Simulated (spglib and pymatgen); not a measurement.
Tb$_{5}$Si$_{3}$C: hexagonal, a = 8.4917 Å, b = 8.4917 Å, c = 6.4779 Å, α = 90.00°, β = 90.00°, γ = 120.00°.

Q: Compute d for (2 2 -1) and (-1 2 0) and their interplanar angle.

A: d(2 2 -1) = 2.017 Å, d(-1 2 0) = 4.246 Å, angle between normals 61.6°; both lie in the zone [216].

Q: Give the spacings of the planes (032) and (-1 0 1) and the angle between them.

A: d(032) = 1.955 Å, d(-1 0 1) = 4.861 Å, angle between normals 79.1°; both lie in the zone [3 -2 3].

Q: Compute d for (313) and (1 0 -1) and their interplanar angle.

A: d(313) = 1.483 Å, d(1 0 -1) = 4.861 Å, angle between normals 92.8°; both lie in the zone [-1 6 -1].

Coordinates from mp-1105676 of the Materials Project (computed, not measured). By spglib and pymatgen, symprec 0.01 Å.
